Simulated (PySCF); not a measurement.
Gas-phase reaction: 2 AlH + N₂ + 5 H₂ ⇌ 2 AlH₃.NH₃

Method: PySCF energies plus ideal-gas RRHO corrections (1 bar). † marks an energy on the PBE0/def2-TZVP geometry and frequencies. MP2 freezes the core. All species are closed-shell singlets. B3LYP is the form with VWN-RPA correlation. Adducts (AlH₃.NH₃) have no counterpoise correction, and HF, PBE, BLYP, B3LYP and PBE0 lack dispersion. AlH₃.NH₃: computed as isolated molecules; such fragments, hydroxides, amides, oligomers or adducts are transient or little studied in the gas. MP2 isn't extrapolated to the basis-set limit.

B3LYP/def2-TZVP† gives ΔH°(298 K) = -528 kJ.

### Question
What do M06-2X/def2-TZVP†, r2SCAN/def2-TZVP†, MP2/def2-SVP† give?

### Answer
M06-2X/def2-TZVP†: -541 kJ; r2SCAN/def2-TZVP†: -624 kJ; MP2/def2-SVP†: -584 kJ. For scale, ΔH°(298 K) is -528 kJ at this level, -569 kJ at ωB97M-V/def2-TZVP†, and runs from -1122 to -458 kJ over the 20 levels computed.
